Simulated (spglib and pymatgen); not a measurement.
Simulated powder pattern, Cu Kα1, λ = 1.54056 Å (kinematic, ideal powder, no thermal factors, no anomalous dispersion; the 14 strongest lines at most, above 1 %, up to 2θ = 90°):

```
2θ (°)  I/Imax (%)
------  ----------
28.43           18
28.86           18
30.04           30
32.02          100
34.29           52
34.39           32
34.75           37
35.29           22
36.13           16
38.43           18
39.65           15
40.73           16
55.50           15
59.92           25
```

### Question
To which candidate does the pattern belong?
A) TbIn2Ni9, P4/mbm (No. 127), a = b = 8.2079 Å, c = 4.7909 Å, α = β = γ = 90.00°
B) Tb(CoB)4, P4₂/nmc, origin choice 1 (No. 137), a = b = 5.0004 Å, c = 6.9782 Å, α = β = γ = 90.00°
C) Tb11In9Ni4, Cmmm (No. 65), a = 14.7214 Å, b = 21.3752 Å, c = 3.6373 Å, α = β = γ = 90.00°
D) Tb6InCo2, Immm (No. 71), a = 9.3616 Å, b = 9.7556 Å, c = 9.9369 Å, α = β = γ = 90.00°

### Answer
D, Tb6InCo2, Immm (No. 71), a = 9.3616 Å, b = 9.7556 Å, c = 9.9369 Å, α = β = γ = 90.00°

Other candidates: TbIn2Ni9, DFT-relaxed, Materials Project mp-1191278; Tb11In9Ni4, DFT-relaxed, Materials Project mp-1191293; Tb(CoB)4, DFT-relaxed, Materials Project mp-1106036.

Structure: Materials Project mp-1208520, relaxed with DFT. (spglib and pymatgen; tolerance 0.01 Å.)
